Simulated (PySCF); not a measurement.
Gas-phase reaction: 2 BH₃ + 3 C₆H₆ ⇌ 2 B(CH₃)₃ + 3 C₄H₂

Computed with PySCF and rigid-rotor harmonic-oscillator thermochemistry at 1 bar. † marks an energy on the PBE0/def2-TZVP geometry and frequencies. MP2 freezes the core. All species are closed-shell singlets. B3LYP is the form with VWN-RPA correlation. Methyl groups turn as free rotors in B(CH₃)₃. MP2 isn't extrapolated to the basis-set limit; its ΔH°(298 K) is 753.7 kJ in def2-SVP and 730.9 kJ in def2-TZVPP. The harmonic model lacks anharmonicity and excited electronic states, which grow with temperature; levels with a mode under 35 cm⁻¹ are left out.

ΔH° and ΔS° at 298 K: B3LYP/def2-TZVP† 691 kJ, 193 J/K; M06-2X/def2-TZVP† 712 kJ, 193 J/K; MP2/def2-SVP† 754 kJ, 193 J/K; MP2/def2-TZVPP† 731 kJ, 193 J/K.

With the heat capacities included, give log10 K (1 bar) at 600, 1000, 1200, 1400, 1600 K from B3LYP/def2-TZVP†, M06-2X/def2-TZVP†, MP2/def2-SVP†, MP2/def2-TZVPP†.


| T (K) | B3LYP/def2-TZVP† | M06-2X/def2-TZVP† | MP2/def2-SVP† | MP2/def2-TZVPP† |
|---|---|---|---|---|
| 600 | -49.4 | -51.1 | -54.8 | -52.8 |
| 1000 | -24.6 | -25.7 | -27.9 | -26.7 |
| 1200 | -18.4 | -19.3 | -21.2 | -20.2 |
| 1400 | -14.0 | -14.8 | -16.4 | -15.5 |
| 1600 | -10.7 | -11.4 | -12.8 | -12.0 |
